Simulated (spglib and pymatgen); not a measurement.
Input:

```
Rb2NiF6
1.0
    0.00000     4.17957     4.17957
    4.17957     0.00000     4.17957
    4.17957     4.17957     0.00000
Rb Ni F
2 1 6
Direct
  0.75000   0.75000   0.75000
  0.25000   0.25000   0.25000
  0.00000   0.00000   0.00000
  0.78635   0.21365   0.78635
  0.21365   0.78635   0.21365
  0.78635   0.21365   0.21365
  0.21365   0.78635   0.78635
  0.78635   0.78635   0.21365
  0.21365   0.21365   0.78635
```

Determine the space group and list the independent atoms.

Cubic, point group m-3m, Pearson symbol cF36; the primitive cell holds 9 atoms. Sites, in one of the equivalent choices of origin:

Space group Fm-3m (No. 225); a = 8.3591 Å, b = 8.3591 Å, c = 8.3591 Å, α = 90.00°, β = 90.00°, γ = 90.00°

```json
[
 {"atom": "Rb", "site": "8c", "symmetry": "-43m", "x": "0.2500", "y": "0.2500", "z": "0.2500"},
 {"atom": "Ni", "site": "4a", "symmetry": "m-3m", "x": "0.0000", "y": "0.0000", "z": "0.0000"},
 {"atom": "F", "site": "24e", "symmetry": "4m.m", "x": "0.0000", "y": "0.0000", "z": "0.2136"}
]
```

Coordinates from mp-556417 of the Materials Project (computed, not measured). Worked out with spglib and pymatgen to 0.01 Å.
